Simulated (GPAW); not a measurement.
# Te on a Se site in Cu2Se: the Te K absorption edge

Aim: near-edge spectra at the defect, next to it and farther off in Te on a Se site in Cu2Se.

Program: GPAW 26.7.0. Level of theory: X-ray absorption from dipole matrix elements to empty bands, plane-wave PAW PBE. Results are calculated unless marked as measured.

Report form: the programs' logs are mostly left out.

The database entry behind the starting cell is an old determination (1945), so it need not match the best structure at ambient conditions.

### 1. The starting structure

The cell holds 18 atoms: 1 Te, 5 Se and 12 Cu. Cell: a = 7.153 Å, b = 7.153 Å, c = 7.153 Å, α = 60.0°, β = 80.4°, γ = 99.6°. It derives from Cu2Se. Te on a Se site, neutral, in a 18-site supercell of Cu2Se.

As a file:

```xyz
18
Lattice="2.9200 5.8400 2.9200 5.8400 -2.9200 -2.9200 2.9200 2.9200 -5.8400" Properties=species:S:1:pos:R:3 pbc="T T T"
Te    5.8737   -2.8651   -2.9436
Se    2.9200    2.9200    0.0000
Se    2.9200    0.0000   -2.9200
Se    5.8400    2.9200   -2.9200
Se    5.8400    0.0000   -5.8400
Se    8.7600    2.9200   -5.8400
Cu    5.8234    5.8165   -2.9279
Cu    5.8403    2.9246   -5.8527
Cu    5.8058    2.9336    0.0023
Cu    5.8438    0.0321   -2.8910
Cu    8.7641    2.9198   -2.8943
Cu    2.8856    2.9039   -2.9322
Cu    4.3975    1.4438   -4.4055
Cu    7.3000    4.3800   -4.3800
Cu    7.2933    1.4974   -7.3347
Cu    7.2918    1.4518   -1.4627
Cu    1.4590    1.4735   -1.4651
Cu    4.3800    4.3800   -1.4600
```

### 2. Relaxation

The cell was built by hand, so its atoms are relaxed first: near-edge features follow bond lengths closely.

relax.py

```python
import numpy as np
from ase import Atoms
from ase.parallel import parprint, paropen
from gpaw import GPAW, PW, FermiDirac, Mixer, MixerDif, setup_paths
from ase.optimize import BFGS

atoms = Atoms('TeSe5Cu12',
    cell=[[2.92, 5.84, 2.92],
     [5.84, -2.92, -2.92],
     [2.92, 2.92, -5.84]],
    scaled_positions=[[0.0055693, 0.9994319, 0.007102],
     [0.5, 0.1666667, 0.1666667],
     [0, 0.3333333, 0.3333333],
     [0.5, 0.5, 0.5],
     [0, 0.6666667, 0.6666667],
     [0.5, 0.8333333, 0.8333333],
     [0.7458941, 0.2494173, 0.7495906],
     [0.2493328, 0.4159579, 0.9188692],
     [0.7484359, 0.5773568, 0.0851479],
     [0.2555588, 0.748613, 0.2485019],
     [0.752534, 0.9180064, 0.412858],
     [0.2446312, 0.0794578, 0.584676],
     [0.1229301, 0.3781612, 0.6267504],
     [0.625, 0.5416667, 0.7916667],
     [0.1246539, 0.7031771, 0.9666841],
     [0.6233634, 0.8744577, 0.1249134],
     [0.1256289, 0.0402287, 0.2935791],
     [0.625, 0.2083333, 0.4583333]],
    pbc=True)
atoms.calc = GPAW(legacy_gpaw=True, mode=PW(400, force_complex_dtype=True), xc='PBE', setups={},
    kpts={'size': (3, 3, 3), 'gamma': True}, occupations=FermiDirac(0.08),
    charge=0, mixer=Mixer(0.1, 5, 50), maxiter=150,
    convergence={'density': 0.0001, 'eigenstates': 1e-6}, txt='relax.txt')
steps = []
opt = BFGS(atoms, logfile='-')
opt.attach(lambda: steps.append([atoms.get_potential_energy(), float(np.linalg.norm(atoms.get_forces(), axis=1).max())]))
done = opt.run(fmax=0.06, steps=35)
out = dict(done=bool(done), steps=steps, frac=atoms.get_scaled_positions().tolist())
import json
with paropen('out.json', 'w') as f:
    json.dump(out, f)
```

Launch:

```console
$ OMP_NUM_THREADS=1 mpirun -n 4 gpaw python relax.py
```

Run time: 26 min. Hardware: 4 MPI ranks of Arm Neoverse V1, shared host; peak memory 0.39 GiB; 1.8 h of CPU time.

In 35 steps the energy fell by 379 meV (energies extrapolated to zero smearing) and the largest force to 0.166 eV/Å, short of the goal but small enough for a spectrum. Atom 12 (Cu; the text counts from 1, the script from 0) is among those that moved most, by 1.00 Å.

### 3. Ground state of the crystal

A plain self-consistent run shows whether there is a gap, which decides the set-up of the core-hole run.

scf.py

```python
import numpy as np
from ase import Atoms
from ase.parallel import parprint, paropen
from gpaw import GPAW, PW, FermiDirac, Mixer, MixerDif, setup_paths
from gpaw.test import gen
setup_paths.insert(0, '.')
gen('Te', name='nch1s', xcname='PBE', corehole=(1, 0, 0), write_xml=True)
from gpaw.mpi import world
world.barrier()

atoms = Atoms('TeSe5Cu12',
    cell=[[2.92, 5.84, 2.92],
     [5.84, -2.92, -2.92],
     [2.92, 2.92, -5.84]],
    scaled_positions=[[0.945377, 0.9968402, 0.0005335],
     [0.5062197, 0.180263, 0.1602236],
     [0.9875822, 0.3403848, 0.3332935],
     [0.5071252, 0.4954994, 0.5006564],
     [0.9982251, 0.6776956, 0.6509645],
     [0.4982939, 0.8227732, 0.8238686],
     [0.7678055, 0.2622627, 0.7292541],
     [0.2711157, 0.2993856, 0.9222633],
     [0.7656749, 0.595304, 0.0769642],
     [0.1865777, 0.8083329, 0.2042537],
     [0.7855733, 0.9315801, 0.4018046],
     [0.2749165, 0.0807729, 0.7154405],
     [0.1483896, 0.4294691, 0.5703948],
     [0.6327989, 0.5451396, 0.7826981],
     [0.1430374, 0.6484922, 0.9416254],
     [0.5507255, 0.8546089, 0.1388988],
     [0.1567125, 0.0716852, 0.3560755],
     [0.6204685, 0.2006317, 0.4566737]],
    pbc=True)
atoms.calc = calc = GPAW(legacy_gpaw=True, mode=PW(400, force_complex_dtype=True), xc='PBE', setups={0: 'nch1s'},
    kpts={'size': (3, 3, 3), 'gamma': True}, occupations=FermiDirac(0.05),
    charge=0, mixer=Mixer(0.1, 5, 50), maxiter=150,
    convergence={'density': 0.0001, 'eigenstates': 1e-6}, txt='scf.txt')
energy = atoms.get_potential_energy() + calc.get_reference_energy()
ef = calc.get_fermi_level()
out = dict(energy=energy, fermi=ef, forces=atoms.get_forces().tolist())
parprint(f'all-electron energy {energy:.4f} eV, Fermi level {ef:.4f} eV')
ev = np.array([[calc.get_eigenvalues(k, s) for k in range(len(calc.get_ibz_k_points()))] for s in range(calc.get_number_of_spins())])
out['homo'], out['lumo'], out['counts'] = ev[ev < ef].max(), ev[ev > ef].min(), sorted(set((ev < ef).sum((0, 2)).tolist()))
out['filled'] = (ev[:, 0] < ef).sum(1).tolist()
import json
with paropen('out.json', 'w') as f:
    json.dump(out, f)
```

Launch:

```console
$ OMP_NUM_THREADS=1 mpirun -n 4 gpaw python scf.py
```

It took 91 s on 4 MPI ranks; peak memory 0.36 GiB; 6 min of CPU time.

The mesh shows no gap, so the system is treated as a metal and the core electron is put at the Fermi level (neutral cell).

### 4. Cell without a hole, the energy reference

The photon energy needs a difference of total energies, so the cell and mesh of the coming hole run are first run without a hole.

Edit scf.py of step 3 so:

```diff
@@ -34,3 +34,3 @@
 atoms.calc = calc = GPAW(legacy_gpaw=True, mode=PW(400, force_complex_dtype=True), xc='PBE', setups={0: 'nch1s'},
-    kpts={'size': (3, 3, 3), 'gamma': True}, occupations=FermiDirac(0.05),
+    kpts={'size': (2, 3, 3), 'gamma': True}, occupations=FermiDirac(0.1),
     charge=0, mixer=Mixer(0.1, 5, 50), maxiter=150,
```

Elapsed: 63 s, on 4 MPI ranks; peak memory 0.28 GiB.

Reference energy: -1055628.438 eV with the cores included.

### 5. Spectrum with XCH, Te atom 1

The holes are 7.2 Å apart. In GPAW the data set carries the hole's charge, so charge=0 means a charged cell and charge=-1 a neutral one. The excited electron is kept in the cell, where it fills the lowest empty states and screens the hole. After the field has converged, empty bands are computed with the density fixed and the dipole matrix elements are summed.

The absorber has 7 Cu at 2.56 to 2.67 Å (7-fold; the defect atom itself).

xas.py

```python
import numpy as np
from ase import Atoms
from ase.parallel import parprint, paropen
from gpaw import GPAW, PW, FermiDirac, Mixer, MixerDif, setup_paths
from gpaw.test import gen
setup_paths.insert(0, '.')
gen('Te', name='fch1s', xcname='PBE', corehole=(1, 0, 1), write_xml=True)
from gpaw.mpi import world
world.barrier()

atoms = Atoms('TeSe5Cu12',
    cell=[[2.92, 5.84, 2.92],
     [5.84, -2.92, -2.92],
     [2.92, 2.92, -5.84]],
    scaled_positions=[[0.945377, 0.9968402, 0.0005335],
     [0.5062197, 0.180263, 0.1602236],
     [0.9875822, 0.3403848, 0.3332935],
     [0.5071252, 0.4954994, 0.5006564],
     [0.9982251, 0.6776956, 0.6509645],
     [0.4982939, 0.8227732, 0.8238686],
     [0.7678055, 0.2622627, 0.7292541],
     [0.2711157, 0.2993856, 0.9222633],
     [0.7656749, 0.595304, 0.0769642],
     [0.1865777, 0.8083329, 0.2042537],
     [0.7855733, 0.9315801, 0.4018046],
     [0.2749165, 0.0807729, 0.7154405],
     [0.1483896, 0.4294691, 0.5703948],
     [0.6327989, 0.5451396, 0.7826981],
     [0.1430374, 0.6484922, 0.9416254],
     [0.5507255, 0.8546089, 0.1388988],
     [0.1567125, 0.0716852, 0.3560755],
     [0.6204685, 0.2006317, 0.4566737]],
    pbc=True)
atoms.calc = calc = GPAW(legacy_gpaw=True, mode=PW(400, force_complex_dtype=True), xc='PBE', setups={0: 'fch1s'},
    kpts={'size': (2, 3, 3), 'gamma': True}, occupations=FermiDirac(0.1),
    charge=-1, mixer=Mixer(0.1, 5, 50), maxiter=150,
    convergence={'density': 0.0001, 'eigenstates': 1e-6}, txt='scf.txt')
energy = atoms.get_potential_energy() + calc.get_reference_energy()
ef = calc.get_fermi_level()
out = dict(energy=energy, fermi=ef, forces=atoms.get_forces().tolist())
parprint(f'all-electron energy {energy:.4f} eV, Fermi level {ef:.4f} eV')
ev = np.array([[calc.get_eigenvalues(k, s) for k in range(len(calc.get_ibz_k_points()))] for s in range(calc.get_number_of_spins())])
out['homo'], out['lumo'], out['counts'] = ev[ev < ef].max(), ev[ev > ef].min(), sorted(set((ev < ef).sum((0, 2)).tolist()))
out['filled'] = (ev[:, 0] < ef).sum(1).tolist()

from ase.units import Ha
from gpaw.xas import dipole_matrix_elements
nb = int(calc.get_number_of_electrons() / 2) + 141
top, nb = nb, nb + 8 + nb // 12
nscf = calc.fixed_density(kpts={'size': (3, 3, 3), 'gamma': True}, nbands=nb,
    convergence={'bands': top, 'eigenstates': 5e-3}, maxiter=60, txt='nscf.txt')
cell = atoms.cell.array
ops = [cell.T @ U.T @ np.linalg.inv(cell.T) for U in nscf.wfs.kd.symmetry.op_scc]
E = np.arange(-6, 28, 0.1)
fwhm = np.interp(E, [4, 25], [9.89, 9.89])
Y, X, zero, highest = 0, 0, 1e9, 1e9
for spin in range(nscf.get_number_of_spins()):
    wfs = nscf.wfs
    mine = wfs.bd.get_slice()  # this rank's bands
    A = dipole_matrix_elements(wfs.setups[0])
    eps = np.zeros((wfs.kd.nibzkpts, nb))
    d = np.zeros((3, A.shape[1], wfs.kd.nibzkpts, nb), complex)
    for kpt in wfs.kpt_u:
        if kpt.s == spin and 0 in kpt.P_ani:
            eps[kpt.k, mine] = kpt.eps_n * Ha
            d[:, :, kpt.k, mine] = (kpt.weight * wfs.nspins / 2) ** 0.5 * np.inner(A, kpt.P_ani[0])
    world.sum(eps)
    world.sum(d)
    T = np.einsum('amkn,bmkn->abkn', d, d.conj()).real
    T = sum(np.einsum('ai,ijkn,bj->abkn', R, T, R) for R in ops) / len(ops)
    empty = eps > ef
    zero, highest = min(zero, eps[empty].min()), min(highest, eps[:, top - 1].min())
    lines = [(eps, T, empty)] if spin == 0 else lines + [(eps, T, empty)]
for eps, T, empty in lines:
    f = np.einsum('aakn->akn', T).reshape(3, -1)
    x = eps.ravel() - zero
    w = np.interp(x, E, fwhm) / 2.35482
    g = np.exp(-0.5 * ((E[:, None] - x) / w) ** 2) / (w * (2 * np.pi) ** 0.5)
    Y = Y + (f * empty.ravel()) @ g.T
    X = X + (f * ~empty.ravel()) @ g.T
out.update(E=E.round(2).tolist(), xas=Y.tolist(), xes=X.tolist(), zero=zero, valid=highest - zero, nk=len(eps), nb=nb)
for i in range(0, len(E), 10):
    parprint(f'{E[i]:7.2f}', *(f'{v:10.3e}' for v in Y[:, i]))
import json
with paropen('out.json', 'w') as f:
    json.dump(out, f)
```

Launch:

```console
$ OMP_NUM_THREADS=1 mpirun -n 4 gpaw python xas.py
```

Run time: 3 min. Hardware: 4 MPI ranks; peak memory 0.51 GiB; 12 min of CPU time.

The Te K spectrum, Te atom 1, excited-electron core hole (neutral cell) (energy from the lowest empty level; intensity scaled to a mean of 1 over the first 19 eV):

| E (eV) | isotropic | ε ∥ x | ε ∥ y |
| --- | --- | --- | --- |
| -2.0 | 0.40 | 0.41 | 0.37 |
| -1.4 | 0.47 | 0.48 | 0.44 |
| -0.8 | 0.54 | 0.56 | 0.52 |
| -0.2 | 0.62 | 0.64 | 0.59 |
| 0.4 | 0.69 | 0.72 | 0.67 |
| 1.0 | 0.77 | 0.79 | 0.75 |
| 1.6 | 0.85 | 0.87 | 0.83 |
| 2.2 | 0.92 | 0.94 | 0.90 |
| 2.8 | 0.98 | 1.00 | 0.97 |
| 3.4 | 1.04 | 1.05 | 1.03 |
| 4.0 | 1.09 | 1.09 | 1.08 |
| 4.6 | 1.12 | 1.13 | 1.13 |
| 5.2 | 1.15 | 1.15 | 1.16 |
| 5.8 | 1.17 | 1.17 | 1.18 |
| 6.4 | 1.18 | 1.17 | 1.20 |
| 7.0 | 1.18 | 1.16 | 1.20 |
| 7.6 | 1.17 | 1.15 | 1.20 |
| 8.2 | 1.15 | 1.13 | 1.19 |
| 8.8 | 1.13 | 1.11 | 1.17 |
| 9.4 | 1.11 | 1.09 | 1.15 |
| 10.0 | 1.09 | 1.06 | 1.13 |
| 10.6 | 1.06 | 1.03 | 1.10 |
| 11.2 | 1.04 | 1.01 | 1.08 |
| 11.8 | 1.01 | 0.98 | 1.05 |
| 12.4 | 0.99 | 0.96 | 1.03 |
| 13.0 | 0.97 | 0.94 | 1.01 |
| 13.6 | 0.96 | 0.93 | 0.99 |
| 14.2 | 0.94 | 0.92 | 0.97 |
| 14.8 | 0.93 | 0.91 | 0.96 |
| 15.4 | 0.92 | 0.90 | 0.95 |
| 16.0 | 0.91 | 0.89 | 0.94 |
| 16.6 | 0.91 | 0.89 | 0.93 |
| 17.2 | 0.90 | 0.89 | 0.92 |
| 17.8 | 0.90 | 0.89 | 0.92 |
| 18.4 | 0.90 | 0.89 | 0.92 |
| 19.0 | 0.90 | 0.89 | 0.91 |
| 19.6 | 0.90 | 0.90 | 0.91 |
| 20.2 | 0.90 | 0.90 | 0.91 |
| 20.8 | 0.91 | 0.90 | 0.91 |
| 21.4 | 0.91 | 0.91 | 0.91 |
| 22.0 | 0.91 | 0.91 | 0.91 |
| 22.6 | 0.91 | 0.91 | 0.90 |
| 23.2 | 0.91 | 0.91 | 0.90 |
| 23.8 | 0.90 | 0.91 | 0.89 |
| 24.4 | 0.90 | 0.91 | 0.88 |
| 25.0 | 0.89 | 0.90 | 0.87 |

Main maxima below 19 eV (height): 6.6 eV (1.18). A K edge sees empty p states on the absorber.

The energy difference (zero at 31914 eV) isn't read as a photon energy: for so heavy an absorber the terms left out (the hole's spin, the functional's error) amount to tens of eV or more.

### 6. Cell without a hole, the energy reference

The absorbing element, whose data set is made anew, changes for the next run, so it gets a reference energy of its own.

Edit scf.py of step 4 so:

```diff
@@ -6,3 +6,3 @@
 setup_paths.insert(0, '.')
-gen('Te', name='nch1s', xcname='PBE', corehole=(1, 0, 0), write_xml=True)
+gen('Cu', name='nch1s', xcname='PBE', corehole=(1, 0, 0), write_xml=True)
 from gpaw.mpi import world
@@ -33,3 +33,3 @@
     pbc=True)
-atoms.calc = calc = GPAW(legacy_gpaw=True, mode=PW(400, force_complex_dtype=True), xc='PBE', setups={0: 'nch1s'},
+atoms.calc = calc = GPAW(legacy_gpaw=True, mode=PW(400, force_complex_dtype=True), xc='PBE', setups={15: 'nch1s'},
     kpts={'size': (2, 3, 3), 'gamma': True}, occupations=FermiDirac(0.1),
```

Launch:

```console
$ OMP_NUM_THREADS=1 mpirun -n 4 gpaw python scf.py
```

Elapsed: 65 s, on 4 MPI ranks; peak memory 0.29 GiB; 4.3 min of CPU time.

Reference energy: -1055628.438 eV with the cores included.

### 7. Spectrum with XCH, Cu atom 16

The holes are 7.2 Å apart. The excited electron is kept in the cell, where it fills the lowest empty states and screens the hole. After the field has converged, empty bands are computed with the density fixed and the dipole matrix elements are summed.

The absorber has 3 Se at 2.46 to 2.49 Å, 1 Cu at 2.50 Å and 1 Te at 2.66 Å (distorted trigonal bipyramidal; 2.7 Å from the defect atom).

Edit xas.py of step 5 so:

```diff
@@ -6,3 +6,3 @@
 setup_paths.insert(0, '.')
-gen('Te', name='fch1s', xcname='PBE', corehole=(1, 0, 1), write_xml=True)
+gen('Cu', name='fch1s', xcname='PBE', corehole=(1, 0, 1), write_xml=True)
 from gpaw.mpi import world
@@ -33,3 +33,3 @@
     pbc=True)
-atoms.calc = calc = GPAW(legacy_gpaw=True, mode=PW(400, force_complex_dtype=True), xc='PBE', setups={0: 'fch1s'},
+atoms.calc = calc = GPAW(legacy_gpaw=True, mode=PW(400, force_complex_dtype=True), xc='PBE', setups={15: 'fch1s'},
     kpts={'size': (2, 3, 3), 'gamma': True}, occupations=FermiDirac(0.1),
@@ -54,3 +54,3 @@
 E = np.arange(-6, 28, 0.1)
-fwhm = np.interp(E, [4, 25], [9.89, 9.89])
+fwhm = np.interp(E, [4, 25], [1.55, 3.5])
 Y, X, zero, highest = 0, 0, 1e9, 1e9
@@ -59,3 +59,3 @@
     mine = wfs.bd.get_slice()  # this rank's bands
-    A = dipole_matrix_elements(wfs.setups[0])
+    A = dipole_matrix_elements(wfs.setups[15])
     eps = np.zeros((wfs.kd.nibzkpts, nb))
@@ -63,5 +63,5 @@
     for kpt in wfs.kpt_u:
-        if kpt.s == spin and 0 in kpt.P_ani:
+        if kpt.s == spin and 15 in kpt.P_ani:
             eps[kpt.k, mine] = kpt.eps_n * Ha
-            d[:, :, kpt.k, mine] = (kpt.weight * wfs.nspins / 2) ** 0.5 * np.inner(A, kpt.P_ani[0])
+            d[:, :, kpt.k, mine] = (kpt.weight * wfs.nspins / 2) ** 0.5 * np.inner(A, kpt.P_ani[15])
     world.sum(eps)
```

Launch:

```console
$ OMP_NUM_THREADS=1 mpirun -n 4 gpaw python xas.py
```

Run time: 3.1 min. Hardware: 4 MPI ranks; peak memory 0.52 GiB; 12 min of CPU time.

The Cu K spectrum, Cu atom 16, excited-electron core hole (neutral cell) (energy from the lowest empty level; intensity scaled to a mean of 1 over the first 20 eV):

| E (eV) | isotropic | ε ∥ x | ε ∥ y | ε ∥ z |
| --- | --- | --- | --- | --- |
| -2.0 | 0.00 | 0.00 | 0.00 | 0.00 |
| -1.5 | 0.01 | 0.00 | 0.01 | 0.00 |
| -1.0 | 0.03 | 0.02 | 0.04 | 0.03 |
| -0.5 | 0.10 | 0.08 | 0.14 | 0.09 |
| 0.0 | 0.23 | 0.19 | 0.29 | 0.20 |
| 0.5 | 0.35 | 0.31 | 0.42 | 0.33 |
| 1.0 | 0.42 | 0.39 | 0.47 | 0.40 |
| 1.5 | 0.45 | 0.43 | 0.48 | 0.43 |
| 2.0 | 0.49 | 0.48 | 0.51 | 0.47 |
| 2.5 | 0.56 | 0.57 | 0.59 | 0.53 |
| 3.0 | 0.69 | 0.70 | 0.71 | 0.66 |
| 3.5 | 0.87 | 0.89 | 0.86 | 0.86 |
| 4.0 | 1.02 | 1.05 | 0.95 | 1.06 |
| 4.5 | 1.05 | 1.08 | 0.94 | 1.12 |
| 5.0 | 0.98 | 0.99 | 0.91 | 1.04 |
| 5.5 | 0.93 | 0.93 | 0.91 | 0.94 |
| 6.0 | 0.96 | 0.98 | 0.98 | 0.93 |
| 6.5 | 1.07 | 1.10 | 1.09 | 1.02 |
| 7.0 | 1.19 | 1.23 | 1.19 | 1.14 |
| 7.5 | 1.26 | 1.31 | 1.21 | 1.25 |
| 8.0 | 1.26 | 1.34 | 1.16 | 1.30 |
| 8.5 | 1.24 | 1.32 | 1.10 | 1.29 |
| 9.0 | 1.21 | 1.28 | 1.09 | 1.26 |
| 9.5 | 1.20 | 1.25 | 1.11 | 1.23 |
| 10.0 | 1.20 | 1.24 | 1.14 | 1.23 |
| 10.5 | 1.22 | 1.24 | 1.17 | 1.25 |
| 11.0 | 1.23 | 1.24 | 1.19 | 1.26 |
| 11.5 | 1.21 | 1.21 | 1.19 | 1.23 |
| 12.0 | 1.17 | 1.16 | 1.18 | 1.18 |
| 12.5 | 1.14 | 1.11 | 1.18 | 1.12 |
| 13.0 | 1.12 | 1.08 | 1.19 | 1.09 |
| 13.5 | 1.11 | 1.06 | 1.19 | 1.08 |
| 14.0 | 1.10 | 1.04 | 1.17 | 1.08 |
| 14.5 | 1.07 | 1.03 | 1.11 | 1.07 |
| 15.0 | 1.04 | 1.02 | 1.06 | 1.06 |
| 15.5 | 1.03 | 1.02 | 1.04 | 1.04 |
| 16.0 | 1.05 | 1.04 | 1.07 | 1.04 |
| 16.5 | 1.08 | 1.05 | 1.14 | 1.05 |
| 17.0 | 1.11 | 1.07 | 1.20 | 1.06 |
| 17.5 | 1.12 | 1.06 | 1.23 | 1.06 |
| 18.0 | 1.09 | 1.03 | 1.20 | 1.04 |
| 18.5 | 1.05 | 1.00 | 1.13 | 1.01 |
| 19.0 | 0.99 | 0.96 | 1.04 | 0.97 |
| 19.5 | 0.93 | 0.92 | 0.95 | 0.93 |
| 20.0 | 0.88 | 0.88 | 0.88 | 0.89 |
| 20.5 | 0.84 | 0.85 | 0.83 | 0.85 |
| 21.0 | 0.82 | 0.82 | 0.81 | 0.82 |
| 21.5 | 0.81 | 0.81 | 0.81 | 0.81 |
| 22.0 | 0.82 | 0.82 | 0.82 | 0.82 |
| 22.5 | 0.85 | 0.85 | 0.85 | 0.85 |
| 23.0 | 0.90 | 0.91 | 0.89 | 0.90 |
| 23.5 | 0.95 | 0.96 | 0.93 | 0.96 |
| 24.0 | 0.99 | 1.01 | 0.95 | 1.00 |
| 24.5 | 1.01 | 1.04 | 0.96 | 1.04 |
| 25.0 | 1.01 | 1.04 | 0.95 | 1.05 |

Main maxima below 24 eV (height): 4.4 eV (1.05), 7.8 eV (1.27), 11.0 eV (1.23) and 17.4 eV (1.12). 

The total-energy difference is 9010.17 eV. One term is added: -29.93 eV, since the hole is spin-paired here and a spin-polarised one costs that much less in the free atom (computed apart). The photon energy is then 8980.24 eV. The tabulated edge of the element is 8979 eV. The functional leaves an error of a few eV in such absolute values.

(Part 1 of 2 ends here.)

[Logs are printed without paths, hosts, clocks, repeated set-up lines and the standing remarks that a program may print on its own settings, such as how far it seeks lower states.]

[Hosts, paths, dates, database ids (printed as entryN), source tags and the programs' standing remarks are cut or masked in the printed files.]

[Lists of maxima count a maximum above −3 eV only where it reaches 4 % of the highest in the window and stands out from its surroundings by 2 % of it (1.5 % where it reaches 55 %); shoulders and weaker maxima are passed over, and of the rest the first, up to two pre-edge ones and the few strongest are named.]
